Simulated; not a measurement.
# Static equation of state of random alloy of the tetragonal HfO2 with Si on Hf sites line, x = 0.125 (96 atoms)

The cell holds 96 atoms: 28 Hf, 64 O and 4 Si. Cell: a = 10.048 Å, b = 10.049 Å, c = 10.441 Å, α = 93.0°, β = 90.6°, γ = 89.7°. It derives from HfO2 (tetragonal HfO2 with Si on Hf sites) and SiO2, repeated 2×2×2. The starting structure: Tetragonal HfO2 with Si on Hf sites: 96 atoms, 4 of 32 Hf sites given to Si at random, cell and internal coordinates interpolated linearly between the end members (Vegard's rule); not relaxed, displaced by a Gaussian of 0.02 Å. Lattice constants are starting values near those of PBE.

Calculated with an electronic-structure code: Kohn-Sham DFT, PBEsol, PAW (set soft_2), plane waves; cutoff 420 eV, Γ point, fixed occupations. Cell and atoms were relaxed first, to V0 = 10.965 Å³ an atom at a residual P0 = 0.002 GPa. The cell was then scaled evenly, and the atoms were relaxed at each volume.

| volume (Å³/atom) | pressure (GPa) |
| --- | --- |
| 9.8689 | ? |
| 10.308 | 13.83 |
| 10.636 | 6.294 |
| 11.294 | -4.452 |
| 11.623 | -9.096 |

Task: Fit the third-order Birch–Murnaghan equation to the rows given and extrapolate to the withheld row.

**Working.**

Take the Eulerian strain f = ½[(V0/V)^(2/3) − 1] and the normalised pressure F = (P − P0) / [3f(1 + 2f)^(5/2)]. The third-order Birch–Murnaghan equation is then the line F = B0 + (3/2)B0(B′ − 4) f, so u = f and v = F.

```
      u = f  v = F (GPa)
  0.0210564      197.496
  0.0102569      194.377
-0.00975652      159.838
 -0.0190504      175.425
```

With n = 4: mean u = 6.2660e-4, mean v = 181.784, Σ(u − ū)² = 0.0010051, Σ(u − ū)(v − v̄) = 0.79526. Slope b = 0.79526 / 0.0010051 = 791.21; intercept a = v̄ − b ū = 181.29.

So B0 = a = 181 GPa and B′ = 4 + 2b/(3a) = 6.91. At the withheld volume f = 0.03638, F = a + b f = 210.1 GPa, and P = P0 + 3f(1 + 2f)^(5/2) F.

Prediction at 9.8689: 27.33 GPa. The run gave 25.70 GPa, so the fit is high by 1.6 GPa (6.3 % of the value).

The series isn't one smooth equation of state: even a line fitted to all rows, the withheld one included, misses F by up to 9.0 %, the count of bonds changes along the series and an atom moves over 0.5 Å in some relaxation. B0 and B′ are then only the numbers of this fit, not moduli of the material. Among the rows given, the largest miss of the fit is at 11.623, by 0.48 GPa (1.4 % of the range of the table).

Limits: Static cells at zero temperature; the cell shape is held. The program notes that the SCF threshold of these relaxations is loose for the stress. Only the Γ point is sampled, in a cell whose shortest periodic width is 10 Å.

Measured cost of this study's runs, whether or not they are used above (PBEsol, Hf7SiO16, 96 atoms, k-mesh 1×1×1, cutoff 420 eV), all on 4 threads of Arm Neoverse V1, shared host:

| run | runs | wall time |
| --- | --- | --- |
| SCF and DOS | 1 | 47 s |
| relaxation of atoms | 5 | 2.8 to 3.9 min each |

[Logs are printed without paths, hosts, clocks, repeated set-up lines and the standing remarks that a program may print on its own settings, such as how far it seeks lower states.]

[Hosts, paths, dates, database ids (printed as entryN), source tags and the programs' standing remarks are cut or masked in the printed files.]
